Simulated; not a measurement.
**A self-consistent single point of HfTaV4 (F-43m, 6 atoms in the cell) with the unnamed code**

Computed with PBEsol, default PAW files made with PBE (plane waves; the unnamed code).

Input:

Input for the unnamed code:
```yaml
# HfTaV4
crystal:
  lattice:
    - [0.00000000, 3.60816000, 3.60816000]
    - [3.60816000, 0.00000000, 3.60816000]
    - [3.60816000, 3.60816000, 0.00000000]
  atoms:
    - { symbol: Hf, position_ang: [5.41224000, 5.41224000, 5.41224000] }
    - { symbol: Ta, position_ang: [0.00000000, 0.00000000, 0.00000000] }
    - { symbol: V, position_ang: [2.70698596, 2.70698596, 2.70698596], spin: 2.0 }
    - { symbol: V, position_ang: [2.70698596, 4.50933404, 4.50933404], spin: 2.0 }
    - { symbol: V, position_ang: [4.50933404, 4.50933404, 2.70698596], spin: 2.0 }
    - { symbol: V, position_ang: [4.50933404, 2.70698596, 4.50933404], spin: 2.0 }
kpoints:
  mp_grid: { grid: [5, 5, 5] }
hamiltonian:
  xc: pbesol
  pseudopotentials: { kind: paw }
magnetization:
  spin_polarized: true
scf:
  occupations: { method: methfessel_paxton, width: 0.05 }
output:
  forces: true
  eigenvalues: true
  stress: true
```

Output (repeated stretches shortened):

```
WARN basis.ecutwfc = 420 eV, the default
WARN dft: RAYON_NUM_THREADS=1 ignored (pool sized by the plan → 1); use --threads N
Pseudopotentials: kind: paw
Pseudopotential: Hf, paw, valence charge 26
Pseudopotential: Ta, paw, valence charge 13
Pseudopotential: V, paw, valence charge 13
Crystal: 6 atoms, lattice volume = 93.948 Å³
Basis set: ecut = 420 eV, 1837 PW (Γ), exchange–correlation on 72×72×72 points (8 copies of the dense FFT grid, shifted against one another)
Bands: 60, of which v1, the nominal top of the filled ones, is band 46 counted from 1 (45 counted from 0)
Symmetry: 24 space group operations
Space group: F-43m (ITA 216), of the structure as read, at distance tolerance 4.5e-5 Å
Magnetic group: BNS 216.74 (UNI 1576), of the structure as read, at distance tolerance 4.5e-5 Å
k-points: 10 of 125 (time reversal used)
PAW frozen core: Hf, regenerated for the run's functional, and the local potential with it
PAW frozen core: Ta, regenerated for the run's functional, and the local potential with it
PAW frozen core: V, regenerated for the run's functional, and the local potential with it
Initial density: superposition of atomic densities (chi_scale 0.1, normalization cell)
Starting moments: Σ|m| = 8 μB on 4 of 6 sites
Initial wavefunctions: pseudopotential atomic-orbital guess
Eigensolver: davidson
Functional: x = pbesol(κ = 0.804, μ = 0.12345679012345678), c = pbesol(β = 0.046)
SCF iter   1: F=—  HF=-36948.769660 eV  |F-HF|=—  |Δ(HF+E_count)|=         —  Δρ=1.11e-1 (↑1.11e-1 ↓5.84e-2)  dr2=5.45e0  dr2_m=5.49e0  M=2.710 μB ∫|m|=2.869 μB  β_m=0.30  ethr=3.10e-3  ⟨swp⟩=4.8  Hψ=4289  notcnv=0
Mixer restart at iter 1: flushing history
all-band conjugate gradients solve this SCF's bands
preconditioner: auto → Kerker (q_TF=auto, 2.714 Å⁻¹)
spin=Collinear: Kerker preconditioning applied to the charge; magnetization (m = ρ↑ − ρ↓) channel mixes plain (no charge-response kernel on spin).
SCF iter   2: F=—  HF=-36945.899693 eV  |F-HF|=—  |Δ(HF+E_count)|=    2.87e0  Δρ=7.15e-2 (↑7.15e-2 ↓5.27e-2)  dr2=2.78e0  dr2_m=2.97e0  M=2.570 μB ∫|m|=2.658 μB  β_m=0.62  ethr=3.10e-3  ⟨swp⟩=2.0  Hψ=1761  notcnv=0  defer=123
   [... lines left out ...]
SCF iter  15: F=—  HF=-36945.797560 eV  |F-HF|=—  |Δ(HF+E_count)|=   3.02e-8  S|Δr|=    0.00e0  Δρ=1.91e-5 (↑1.91e-5 ↓1.61e-5)  dr2=6.24e-8  dr2_m=2.51e-7  M=1.451 μB ∫|m|=1.451 μB  β_m=0.90  ethr=1.10e-10  ⟨swp⟩=9.9  Hψ=4851  notcnv=0
SCF iter  16: F=—  HF=-36945.797560 eV  |F-HF|=—  |Δ(HF+E_count)|=   2.57e-7  S|Δr|=    0.00e0  Δρ=2.28e-6 (↑1.84e-6 ↓2.28e-6)  dr2=1.18e-8  dr2_m=1.91e-9  M=1.450 μB ∫|m|=1.450 μB  β_m=0.94  ethr=6.86e-11  ⟨swp⟩=3.5  Hψ=3106  notcnv=0
SCF iter  17: F=—  HF=-36945.797560 eV  |F-HF|=—  |Δ(HF+E_count)|=   2.27e-9  S|Δr|=    0.00e0  Δρ=1.16e-6 (↑6.36e-7 ↓1.16e-6)  dr2=6.12e-10  dr2_m=6.31e-10  M=1.449 μB ∫|m|=1.449 μB  β_m=0.94  ethr=1.30e-11  ⟨swp⟩=2.8  Hψ=2361  notcnv=0
SCF iter  18: F=-36945.797560 eV  HF=-36945.797560 eV  |F-HF|=1.31e-10  |Δ(HF+E_count)|=  4.22e-10  S|Δr|=    0.00e0  Δρ=2.10e-7 (↑2.10e-7 ↓1.52e-7)  dr2=1.41e-10  dr2_m=5.02e-12  M=1.450 μB ∫|m|=1.450 μB  ethr=1.00e-12  ⟨swp⟩=2.5  Hψ=2220  notcnv=0
SCF 1 converged in 18 iterations: F = -36945.797560 eV  dr2 = 1.41e-10
Stability not checked (fill_not_monotonic)
SCF converged after 18 iterations
Magnetization: 1.4495 μB (46.2248 up, 44.7752 down)
Absolute magnetization: 1.4498 μB (∫|ρ↑−ρ↓|, with the PAW one-centre terms)
Spin contamination: 0.0012 ħ² per cell (⟨S²⟩ above its minimum at these occupations)
Per-site moments (μB) at R_I (Å): [(0.09583813163170396, 1.2339803411705275), (0.06807763405495701, 1.2341957459745365), (0.18850390905406916, 1.051423353276907), (0.18850390905406939, 1.051423353276907), (0.18850390905406927, 1.051423353276907), [...]
Free energy (F): -36945.797560 eV
Harris-Foulkes:  -36945.797560 eV  (|F-HF|=1.31e-10)
Internal energy: -36945.799328 eV  (E = F + TS)
E sigma→0 (E₀):  -36945.798002 eV
Entropy (-TS):   0.001768 eV (0.295 meV/atom)
Fermi energy:    17.345845 eV
--- Per-component energies (eV) ---
  E_band       = -643.294721
  E_kinetic    = 2134.521210
  E_local      = -9587.385234  (includes V_loc(G=0)·N_el)
  E_nonlocal   = -1396.399851
  E_hartree    = 4410.694288
  E_xc         = -1032.133288
  E_vxc        = -1128.570885  (∫ρ·V_xc dr)
  E_paw        = -19425.919495  (= ΣΔE_a)
  E_vpaw       = 513.150890  (= ΣTr[D̂ρ^β])
  E_aug_tail   = 0.001152  (compensation charges beyond the density's cutoff)
  E_ewald      = -12051.241566
  E_core_change = 2.063454  (= ΣΔE_core)
  E_smearing   = 0.001768  (= −TS)
  E_closure    = 0.000000  (closes the sum)
  Σ components = -36945.797560   (vs F -36945.797560, Δ=0.00e0)
--- Forces (eV/Å), atoms counted from 1 ---
  atom   1  Hf    -0.00000000     0.00000000     0.00000000
  atom   2  Ta     0.00000000    -0.00000000     0.00000000
  atom   3  V     -0.00469135    -0.00469135    -0.00469135
  atom   4  V     -0.00469135     0.00469135     0.00469135
  atom   5  V      0.00469135     0.00469135    -0.00469135
  atom   6  V      0.00469135    -0.00469135     0.00469135
  max |Σ_I F_I| component: 1.13e-17 eV/Å
--- Stress (GPa, compression-positive) ---
       -6.123452       0.000000       0.000000
       -0.000000      -6.123452      -0.000000
        0.000000      -0.000000      -6.123452
  P = ⅓ Tr σ = -6.1235 GPa (-61.235 kbar)
  The stress holds the Pulay correction. Without it, at fixed plane waves, as pw.x and ABINIT print it: P = -6.1837 GPa
--- Band table (eV; the first three rows and the last of 20) ---
  k-point 0 ↑: bands = ["-49.7512", "-45.9511", "-45.7423", "-45.7423", "-45.7423", "-43.4139", "-20.5301", "-20.0851", "-20.0851", "-20.0851", "-19.9401", "-19.9401", "-19.5418", "-19.5418", "-19.5418", "-19.3533", "-19.3533", "-19.3533", [...]
  k-point 1 ↑: bands = ["-49.7512", "-45.9368", "-45.7571", "-45.7423", "-45.7423", "-43.4141", "-20.4649", "-20.0609", "-20.0565", "-20.0565", "-19.9231", "-19.9231", "-19.5797", "-19.5797", "-19.5418", "-19.4489", "-19.3644", "-19.3644", [...]
  k-point 2 ↑: bands = ["-49.7511", "-45.9065", "-45.7882", "-45.7423", "-45.7423", "-43.4144", "-20.3538", "-20.0224", "-20.0224", "-19.9479", "-19.8393", "-19.8393", "-19.6904", "-19.6904", "-19.6831", "-19.5417", "-19.3772", "-19.3772", [...]
  k-point 9 ↓: bands = ["-49.7274", "-45.6997", "-45.6474", "-45.5685", "-45.5684", "-43.3769", "-20.0531", "-19.8869", "-19.7799", "-19.7061", "-19.6928", "-19.6731", "-19.5517", "-19.5171", "-19.4850", "-19.4045", "-19.2934", "-19.2644", [...]
```

The run converged in 18 iterations.

The starting cell comes from a database of computed structures (which also holds hypothetical and non-ambient phases and stackings), without a prior relaxation at this level. Spin-orbit coupling is off. The moments shrank to a small part of their start, a low-spin state that need not be the lowest. With a pressure of about -6 GPa the cell is away from its equilibrium volume at this level. The unnamed code's pressure includes its estimate of the finite-basis (Pulay) stress.
